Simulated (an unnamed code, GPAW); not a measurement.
**Screening of a field by 1T-SbTeCl bilayer, AA**

Wanted: the out-of-plane polarisability of 1T-SbTeCl bilayer, AA.

Main program and level: GPAW 26.7.0 and the unnamed code; unnamed-code plane waves; layer without images along its normal, relaxation of atoms and in-plane cell, with D3(BJ) dispersion, in the first sound run; inputs show where later runs differ.

## (1) Starting point

The cell holds 6 atoms: 2 Cl, 2 Sb and 2 Te. Its edges and angles: a = 4.120 Å, b = 4.120 Å, c = 22.958 Å, α = 90.0°, β = 90.0°, γ = 120.0°. Regions: layer 1: 1T-SbTeCl, 3 atoms (1 Cl, 1 Sb and 1 Te); layer 2: 1T-SbTeCl, 3 atoms (1 Cl, 1 Sb and 1 Te). Vacuum lies along c.

## (2) Relaxation

The atoms are relaxed first, since the surface dipole, and with it the work function, follows the positions of the outer layers.

Contents of input.yaml:

```yaml
crystal:
  lattice:
    - [4.12, 0.0, 0.0]
    - [-2.06, 3.5680246636, 0.0]
    - [0.0, 0.0, 22.9578704727]
  atoms:
    - { symbol: Cl, position: [0.6666666667, 0.3333333333, 0.3049063287] }
    - { symbol: Sb, position: [0.0, 0.0, 0.3565933529] }
    - { symbol: Te, position: [0.3333333333, 0.6666666667, 0.4303071249] }
    - { symbol: Cl, position: [0.6666666667, 0.3333333333, 0.5696928751] }
    - { symbol: Sb, position: [0.0, 0.0, 0.6213798995] }
    - { symbol: Te, position: [0.3333333333, 0.6666666667, 0.6950936713] }
  periodic: [true, true, false]
kpoints:
  mp_grid: { grid: [9, 9, 1] }
hamiltonian:
  xc: pbe
  dispersion: d3bj
scf:
  occupations: { method: fermi_dirac, width: 0.05 }
relax:
  f_tol: 0.01
  max_steps: 90
  cell: {}
```

The run is started by

```
$ dft run input.yaml --threads 4 --pin off --max-ram 8192MiB --backend cpu --events-out ev --progress --plain --runs-dir out
```

Numbers of over 12 decimals in the logs are rounded to 6 here.

The program printed:

```text
Warning: crystal.periodic: the lattice vector that does not repeat stood 0.000° off the slab's normal, 22.958 Å along it as the deck builds it. The run solves the slab on a vector along the normal, 41.716 Å long, with every atom where it was (on the deck's vector they left 14.00 Å outside them, and the widest stretch free of ions among them is 3.20 Å). A fractional position that the run reports is one of the run's ce [...]
crystal.periodic: the lattice vector that does not repeat stood 0.000° off the slab's normal, 22.958 Å along it as the deck builds it. The run solves the slab on a vector along the normal, 41.716 Å long, with every atom where it was (on the deck's vector they left 14.00 Å outside them, and the widest stretch free of ions among them is 3.20 Å). A fractional position that the run reports is one of the run's cell, which [...]
Engine: dft, x86_64-unknown-linux-gnu
Pseudopotentials: kind: paw
Pseudopotential: Cl, paw, valence charge 7, recommended cutoff 420 eV (normal), Cl.paw
Pseudopotential: Sb, paw, valence charge 15, recommended cutoff 420 eV (normal), Sb.paw
Pseudopotential: Te, paw, valence charge 16, recommended cutoff 420 eV (normal), Te.paw
Functional definition: PBE
  parameter kappa = 0.804
  parameter beta = 0.066725
  exchange = pbe_x(kappa = kappa, mu = beta*pi^2/3)
  correlation = pbe_c(beta = beta)
Crystal: 6 atoms, lattice volume = 613.232 Å³
Basis set: ecut = 420 eV, 11839 PW (Γ), exchange–correlation on 60×60×576 points (8 copies of the dense FFT grid, shifted against one another)
Bands: 46, of which v1, the nominal top of the filled ones, is band 38 counted from 1 (37 counted from 0)
Symmetry: 6 space group operations
Space group: P3m1 (ITA 156), of the structure as read, at distance tolerance 8.5e-5 Å
k-points: 12 of 81 (time reversal used)
Non-local potential: Cl, projectors of the file, l = 0: 2, l = 1: 2, l = 2: 2
Non-local potential: Sb, projectors of the file, l = 0: 2, l = 1: 2, l = 2: 2, l = 3: 2
Non-local potential: Te, projectors of the file, l = 0: 2, l = 1: 2, l = 2: 2, l = 3: 2
PAW form: soft (Blöchl's): semilocal exchange-correlation on the pseudo side does not see the compensation charge
PAW one-centre angular grid: Cl, 110 points (default); XC on 64 Gauss nodes
PAW one-centre angular grid: Sb, 590 points (default); XC on 64 Gauss nodes
PAW one-centre angular grid: Te, 590 points (default); XC on 64 Gauss nodes
Initial density: superposition of atomic densities (neutral atoms: chi_scale 0, normalization atom), corrected by the library's trained network
Initial wavefunctions: pseudopotential atomic-orbital guess
Functional: x = pbe(κ = 0.804, μ = 0.219515), c = pbe(β = 0.066725)
SCF iter   1: F=—  HF=-29091.519152 eV  |F-HF|=—  |Δ(HF+E_count)|=         —  Δρ=1.38e-3  dr2=1.03e-1  ethr=1.77e-3  ⟨swp⟩=18.4  Hψ=3745  notcnv=0  defer=1
preconditioner: auto → Resta (q_TF=auto, 1.926 Å⁻¹)  ε∞=1.9  [insulator: Δε(μ)=1.061 eV  Ē_g=9.499 eV  σ=0.050 eV  W_gap=1.00  n_scr=90 (ndim 8)  ℏωp=9.0 eV  f_vac=0.701  D(μ)=0.00/eV (n_scr^D=0)  ε∞_Penn≈1.9  vacuum switching on, ρ_ref=6.5e-3 e/Å³]
SCF iter   2: F=—  HF=-29091.533844 eV  |F-HF|=—  |Δ(HF+E_count)|=   1.47e-2  Δρ=2.13e-3  dr2=2.93e-1  ethr=1.36e-4  ⟨swp⟩=4.8  Hψ=1365  notcnv=0  defer=24
SCF iter   3: F=—  HF=-29091.507807 eV  |F-HF|=—  |Δ(HF+E_count)|=   2.60e-2  Δρ=5.45e-4  dr2=1.17e-2  ethr=1.36e-4  ⟨swp⟩=3.3  Hψ=792  notcnv=0  defer=24
SCF iter   4: F=—  HF=-29091.507820 eV  |F-HF|=—  |Δ(HF+E_count)|=   1.25e-5  Δρ=2.15e-4  dr2=9.21e-4  ethr=1.54e-5  ⟨swp⟩=2.1  Hψ=716  notcnv=0  defer=24
SCF iter   5: F=—  HF=-29091.508120 eV  |F-HF|=—  |Δ(HF+E_count)|=   3.00e-4  Δρ=1.79e-4  dr2=1.92e-3  ethr=1.21e-6  ⟨swp⟩=3.2  Hψ=889  notcnv=0  defer=24
SCF iter   6: F=—  HF=-29091.507980 eV  |F-HF|=—  |Δ(HF+E_count)|=   1.40e-4  Δρ=5.50e-5  dr2=2.84e-5  ethr=1.21e-6  ⟨swp⟩=2.1  Hψ=637  notcnv=0  defer=24
SCF iter   7: F=—  HF=-29091.508107 eV  |F-HF|=—  |Δ(HF+E_count)|=   1.27e-4  Δρ=1.67e-5  dr2=1.95e-6  ethr=3.73e-8  ⟨swp⟩=3.0  Hψ=1103  notcnv=0  defer=24
SCF iter   8: F=—  HF=-29091.508108 eV  |F-HF|=—  |Δ(HF+E_count)|=   8.46e-7  Δρ=5.02e-6  dr2=2.13e-7  ethr=2.57e-9  ⟨swp⟩=3.0  Hψ=1141  notcnv=0  defer=24
SCF iter   9: F=-29091.508109 eV  HF=-29091.508108 eV  |F-HF|=1.80e-8  |Δ(HF+E_count)|=   1.48e-7  Δρ=1.60e-6  dr2=1.85e-8  ethr=1.32e-10  ⟨swp⟩=6.9  Hψ=2338  notcnv=0
SCF 1 converged in 9 iterations: F = -29091.508109 eV  dr2 = 1.85e-8
  greatest PAW one-centre occupation: 0.998 electrons in one spin orbital (limit 2), on the Te atom at site 2 (counted from 0), in its partial waves of l = 2
relax step   1: F+E_penalty+E_count = -29091.50810850 eV  Δ(F+E_penalty+E_count) = +0.000e0 eV  max|allowed force component| = 1.833e0 eV/Å  Δτ_max = 0.0000 Å  P = +8.294 N/m  Ω = 613.232 Å³  fix = [c, alpha, beta]  reactions: c +0.000 N/m  (9 SCF iters, dr2 threshold 1.00e-7 eV, accepted)
Crystal: 6 atoms, lattice volume = 626.161 Å³
Basis set: ecut = 420 eV, 12085 PW (Γ), exchange–correlation on 60×60×576 points (8 copies of the dense FFT grid, shifted against one another)
Initial density: handed on by an earlier stage of this run
Initial wavefunctions: those handed on with the density
iter 1 solved again at ethr=1.10e-3 eV; its pass at ethr=3.10e-3 eV (dr2=8.37e-1 eV) is discarded
SCF iter   1: F=—  HF=-29092.344474 eV  |F-HF|=—  |Δ(HF+E_count)|=         —  Δρ=3.54e-3  dr2=8.48e-1  ethr=1.10e-3  ⟨swp⟩=2.0  Hψ=3288  notcnv=0
preconditioner: auto → Resta (q_TF=auto, 1.920 Å⁻¹)  ε∞=2.0  [insulator: Δε(μ)=1.420 eV  Ē_g=9.122 eV  σ=0.050 eV  W_gap=1.00  n_scr=90 (ndim 8)  ℏωp=8.9 eV  f_vac=0.697  D(μ)=0.00/eV (n_scr^D=0)  ε∞_Penn≈2.0  vacuum switching on, ρ_ref=6.0e-3 e/Å³]
SCF iter   2: F=—  HF=-29092.554258 eV  |F-HF|=—  |Δ(HF+E_count)|=   2.10e-1  Δρ=6.83e-3  dr2=4.87e0  ethr=1.10e-3  ⟨swp⟩=4.9  Hψ=1610  notcnv=0  defer=15  recentre
preconditioner: auto → LDOS  [insulator: Δε(μ)=0.240 eV  Ē_g=8.471 eV  σ=0.050 eV  W_gap=0.83  n_scr=90 (ndim 8)  ℏωp=8.8 eV  f_vac=0.697  D(μ)=0.95/eV (n_scr^D=6)  ε∞_Penn≈2.1  β→1.0]
SCF iter   3: F=—  HF=-29092.274588 eV  |F-HF|=—  |Δ(HF+E_count)|=   2.80e-1  Δρ=2.10e-3  dr2=2.82e-1  ethr=1.10e-3  ⟨swp⟩=4.0  Hψ=1021  notcnv=0  defer=22
SCF iter   4: F=—  HF=-29092.246793 eV  |F-HF|=—  |Δ(HF+E_count)|=   2.78e-2  Δρ=7.62e-4  dr2=2.79e-2  ethr=3.71e-4  ⟨swp⟩=3.5  Hψ=958  notcnv=0  defer=20
SCF iter   5: F=—  HF=-29092.247707 eV  |F-HF|=—  |Δ(HF+E_count)|=   9.14e-4  Δρ=7.84e-4  dr2=4.91e-2  ethr=3.67e-5  ⟨swp⟩=3.1  Hψ=987  notcnv=0  defer=20
[...]
SCF iter   2: F=—  HF=-29092.324270 eV  |F-HF|=—  |Δ(HF+E_count)|=   1.25e-2  Δρ=2.21e-3  dr2=3.04e-1  ethr=1.21e-4  ⟨swp⟩=4.6  Hψ=1097  notcnv=0  defer=3  recentre
SCF iter   3: F=—  HF=-29092.305499 eV  |F-HF|=—  |Δ(HF+E_count)|=   1.88e-2  Δρ=1.56e-3  dr2=4.17e-2  ethr=1.21e-4  ⟨swp⟩=3.8  Hψ=938  notcnv=0  defer=16
SCF iter   4: F=—  HF=-29092.302222 eV  |F-HF|=—  |Δ(HF+E_count)|=   3.28e-3  Δρ=6.64e-4  dr2=1.89e-3  ethr=5.49e-5  ⟨swp⟩=2.3  Hψ=756  notcnv=0  defer=16
SCF iter   5: F=—  HF=-29092.302729 eV  |F-HF|=—  |Δ(HF+E_count)|=   5.07e-4  Δρ=2.89e-4  dr2=3.58e-3  ethr=2.49e-6  ⟨swp⟩=3.2  Hψ=911  notcnv=0  defer=16
SCF iter   6: F=—  HF=-29092.302483 eV  |F-HF|=—  |Δ(HF+E_count)|=   2.45e-4  Δρ=8.34e-5  dr2=9.35e-5  ethr=2.49e-6  ⟨swp⟩=2.0  Hψ=621  notcnv=0  defer=16
SCF iter   7: F=—  HF=-29092.302576 eV  |F-HF|=—  |Δ(HF+E_count)|=   9.30e-5  Δρ=4.60e-5  dr2=9.60e-6  ethr=1.23e-7  ⟨swp⟩=2.9  Hψ=881  notcnv=0  defer=16
SCF iter   8: F=—  HF=-29092.302581 eV  |F-HF|=—  |Δ(HF+E_count)|=   4.29e-6  Δρ=1.55e-5  dr2=1.31e-6  ethr=1.26e-8  ⟨swp⟩=3.2  Hψ=997  notcnv=0  defer=16
SCF iter   9: F=-29092.302582 eV  HF=-29092.302582 eV  |F-HF|=1.05e-7  |Δ(HF+E_count)|=   9.71e-7  Δρ=4.18e-6  dr2=1.06e-7  ethr=7.89e-10  ⟨swp⟩=6.2  Hψ=2313  notcnv=0
SCF 3 converged in 9 iterations: F = -29092.302582 eV  dr2 = 1.06e-7
relax step   3: F+E_penalty+E_count = -29092.30258181 eV  Δ(F+E_penalty+E_count) = -5.907e-2 eV  max|allowed force component| = 1.374e-1 eV/Å  Δτ_max = 0.1777 Å  P = +0.094 N/m  Ω = 618.944 Å³  energy of the carried Pulay correction = -2.468e-4 eV  fix = [c, alpha, beta]  reactions: c +0.000 N/m  (9 SCF iters, dr2 threshold 6.00e-7 eV, accepted)
[...]
relax step   4: F+E_penalty+E_count = -29092.30470356 eV  Δ(F+E_penalty+E_count) = -2.122e-3 eV  max|allowed force component| = 1.397e-2 eV/Å  Δτ_max = 0.0288 Å  P = -0.025 N/m  Ω = 620.380 Å³  energy of the carried Pulay correction = -3.085e-4 eV  fix = [c, alpha, beta]  reactions: c -0.000 N/m  (7 SCF iters, dr2 threshold 6.00e-7 eV, accepted)
[...]
relax step   5: F+E_penalty+E_count = -29092.30475072 eV  Δ(F+E_penalty+E_count) = -4.715e-5 eV  max|allowed force component| = 1.575e-3 eV/Å  Δτ_max = 0.0047 Å  P = -0.015 N/m  Ω = 620.083 Å³  energy of the carried Pulay correction = -2.957e-4 eV  fix = [c, alpha, beta]  reactions: c -0.000 N/m  (7 SCF iters, dr2 threshold 1.22e-8 eV, accepted)
Initial wavefunctions: pseudopotential atomic-orbital guess (no wavefunctions were taken with the density)
iter 1 solved again at ethr=2.55e-6 eV; its pass at ethr=3.10e-3 eV (dr2=1.94e-3 eV) is discarded
SCF iter   1: F=—  HF=-29092.303091 eV  |F-HF|=—  |Δ(HF+E_count)|=         —  Δρ=4.58e-5  dr2=3.00e-7  ethr=2.55e-6  ⟨swp⟩=4.8  Hψ=5475  notcnv=0
eigensolver tolerance schedule: the retry pair's looser diagonalisation over-reported the residual by 6469.52 of it (diagonalisation noise at an unbounded share of the residual, at the tolerance the schedule requests for it); recorded, not acted on — ethr = c·dr2/N_el stays at c = 1.0e-1
preconditioner: auto → Resta (q_TF=auto, 1.923 Å⁻¹)  ε∞=2.0  [insulator: Δε(μ)=0.603 eV  Ē_g=8.773 eV  σ=0.050 eV  W_gap=0.99  n_scr=90 (ndim 8)  ℏωp=8.9 eV  f_vac=0.687  D(μ)=0.01/eV (n_scr^D=0)  ε∞_Penn≈2.0  vacuum switching on, ρ_ref=5.6e-3 e/Å³]
SCF iter   2: F=—  HF=-29092.304353 eV  |F-HF|=—  |Δ(HF+E_count)|=   1.26e-3  Δρ=2.30e-5  dr2=8.33e-8  ethr=3.95e-10  ⟨swp⟩=5.2  Hψ=1769  notcnv=0
SCF iter   3: F=—  HF=-29092.305002 eV  |F-HF|=—  |Δ(HF+E_count)|=   6.49e-4  Δρ=3.31e-6  dr2=4.08e-7  ethr=1.10e-10  ⟨swp⟩=3.3  Hψ=1176  notcnv=0  recentre
SCF iter   4: F=—  HF=-29092.305015 eV  |F-HF|=—  |Δ(HF+E_count)|=   1.27e-5  Δρ=1.71e-6  dr2=2.45e-8  ethr=1.10e-10  ⟨swp⟩=2.8  Hψ=761  notcnv=0
SCF iter   5: F=—  HF=-29092.305026 eV  |F-HF|=—  |Δ(HF+E_count)|=   1.07e-5  Δρ=7.56e-7  dr2=8.78e-10  ethr=3.22e-11  ⟨swp⟩=2.2  Hψ=771  notcnv=0
SCF iter   6: F=—  HF=-29092.305031 eV  |F-HF|=—  |Δ(HF+E_count)|=   4.98e-6  Δρ=1.16e-7  dr2=1.15e-10  ethr=1.15e-12  ⟨swp⟩=3.5  Hψ=1214  notcnv=0
SCF iter   7: F=—  HF=-29092.305031 eV  |F-HF|=—  |Δ(HF+E_count)|=   2.18e-7  Δρ=4.16e-8  dr2=4.78e-11  ethr=1.00e-12  ⟨swp⟩=2.0  Hψ=647  notcnv=0
SCF iter   8: F=—  HF=-29092.305031 eV  |F-HF|=—  |Δ(HF+E_count)|=   3.05e-8  Δρ=5.06e-8  dr2=1.85e-10  ethr=1.00e-12  ⟨swp⟩=1.7  Hψ=625  notcnv=0  recentre
SCF iter   9: F=-29092.305031 eV  HF=-29092.305031 eV  |F-HF|=1.18e-8  |Δ(HF+E_count)|=   6.63e-9  Δρ=2.08e-8  dr2=1.33e-11  ethr=1.00e-12  ⟨swp⟩=7.6  Hψ=3054  notcnv=0
SCF 6 converged in 9 iterations: F = -29092.305031 eV  dr2 = 1.33e-11
relax step   6: F+E_penalty+E_count = -29092.30503107 eV  Δ(F+E_penalty+E_count) = -2.804e-4 eV  max|allowed force component| = 1.582e-3 eV/Å  Δτ_max = 0.0000 Å  P = -0.018 N/m  Ω = 620.083 Å³  fix = [c, alpha, beta]  reactions: c -0.000 N/m  stress off target by 1.85e-2 N/m on what of the cell is left free  SCF on the basis re-selected at this cell (its energy is not comparable with the rows above)  (9 SCF iters)
basis re-selected at this cell: Δ(F+E_penalty+E_count) = -2.804e-4 eV, ΔP = -0.004 N/m vs the last step (what re-selecting the basis moved, of the pressure what is left beyond the Pulay correction that the steps carried, after the strain that the cell walked since its last selection, with what the two solves' SCF thresholds leave and, on support functions, any second-order correction that the steps lacked; it is no m [...]
SCF converged after 9 iterations
Free energy (F): -29092.305031 eV
Harris-Foulkes:  -29092.305031 eV  (|F-HF|=1.18e-8)
Internal energy: -29092.304898 eV  (E = F + TS)
E sigma→0 (E₀):  -29092.304965 eV
Entropy (-TS):   -0.000133 eV (-0.022 meV/atom)
Fermi energy:    -5.177578 eV
--- Per-component energies (eV) ---
  E_band       = -1936.644779
  E_kinetic    = 1093.136485
  E_local      = -235357.973051  (includes V_loc(G=0)·N_el)
  E_nonlocal   = 157.925477
  E_hartree    = 117273.397429
  E_xc         = -738.581755
  E_vxc        = -642.811086  (∫ρ·V_xc dr)
  E_paw        = -19788.933923  (= ΣΔE_a)
  E_vpaw       = -1733.716732  (= ΣTr[D̂ρ^β])
  E_aug_tail   = -0.000204  (compensation charges beyond the density's cutoff)
  E_ewald      = 108270.439250
  E_disp       = -1.714606  (pairwise vdW)
  E_smearing   = -0.000133  (= −TS)
  E_closure    = 0.000000  (closes the sum)
  Σ components = -29092.305031   (vs F -29092.305031, Δ=0.00e0)
--- Forces (eV/Å), atoms counted from 1 ---
  atom   1  Cl     0.00000000     0.00000000     0.00120577
  atom   2  Sb    -0.00000000    -0.00000000    -0.00121959
  atom   3  Te    -0.00000000    -0.00000000    -0.00122836
  atom   4  Cl     0.00000000     0.00000000     0.00158193
  atom   5  Sb    -0.00000000    -0.00000000     0.00044566
  atom   6  Te    -0.00000000    -0.00000000    -0.00078518
  max |Σ_I F_I| component: 2.35e-7 eV/Å
--- 2D stress c σ (N/m, compression-positive) ---
       -0.018469       0.000000      -0.000000
        0.000000      -0.018469       0.000000
       -0.000000       0.000000      -0.000000
  P = ½ c Tr σ = -0.0185 N/m
--- Relaxed structure (5 steps of the walk, 5 accepted, 1 SCFs on fresh bases) ---
  F+E_penalty+E_count = -29092.30503107 eV   max|allowed force component| = 1.582e-3 eV/Å   (the final SCF, on the basis selected at the relaxed cell)
  cell:  # Å, volume = 620.0827 Å³
    - [4.142948, 0.0, 0]
    - [-2.071474, 3.587898, 0]
    - [0, 0, 41.715741]
  atoms:
    - { symbol: Cl, position: [0.666667, 0.333333, 0.158257] }
    - { symbol: Sb, position: [5.668268378003662e-19, 0, 0.196626] }
    - { symbol: Te, position: [0.333333, 0.666667, 0.238555] }
    - { symbol: Cl, position: [0.666667, 0.333333, 0.309047] }
    - { symbol: Sb, position: [7.91596745511779e-18, 0, 0.347252] }
    - { symbol: Te, position: [0.333333, 0.666667, 0.389163] }
```

Elapsed: 27 s, on 4 threads of Intel Xeon Platinum 8559C (Emerald Rapids), shared host; peak memory 1.2 GiB.

Step by step:

```tsv
step	energy less that of the first step (eV)	largest force component (eV/Å)	volume (Å³)
1	0.0000	1.8332	613.23
2	-0.7354	0.4494	626.16
3	-0.7945	0.1374	618.94
4	-0.7966	0.0140	620.38
5	-0.7966	0.0016	620.08
6*	-0.7969	0.0016	620.08
```

Relaxation steps marked * repeat the geometry before them on a plane-wave basis chosen anew for their cell, so energy and pressure can jump there.

Forces are held to the 6 operations that the run works with; a distortion that breaks them can't arise in this run.

```tsv
cell as run	before	after	change
a (Å)	4.120	4.143	+0.6 %
b (Å)	4.120	4.143	+0.6 %
```

The atoms that moved most (Å, along periodic axes as changes of fractional coordinates times the final cell, across vacuum about the mean position):

```tsv
atom	dx	dy	dz	length
Cl1	0.000	0.000	-0.398	0.398
Te6	0.000	0.000	0.276	0.276
Sb5	0.000	0.000	0.220	0.220
Cl4	0.000	0.000	-0.187	0.187
Te3	0.000	0.000	0.073	0.073
Sb2	0.000	0.000	0.016	0.016
```

The relaxed structure:

```xyz
6
Lattice="4.1429 0.0000 0.0000 -2.0715 3.5879 0.0000 0.0000 0.0000 41.7157" Properties=species:S:1:pos:R:3
Cl    2.0715    1.1960    6.6018
Sb    0.0000    0.0000    8.2024
Te    0.0000    2.3919    9.9515
Cl    2.0715    1.1960   12.8921
Sb    0.0000    0.0000   14.4859
Te    0.0000    2.3919   16.2342
```

This step gave:

* free energy: -29092.3050 eV
* gap by band count: 0.6031 eV
* symmetry operations: 6

The relaxation lowered the energy of the cell by 0.797 eV.

[end of part 1 of 3]

[Logs are printed without paths, hosts, clocks, repeated set-up lines and the standing remarks that a program may print on its own settings, such as how far it seeks lower states.]

[Hosts, paths, dates, database ids (printed as entryN), source tags and the programs' standing remarks are cut or masked in the printed files.]
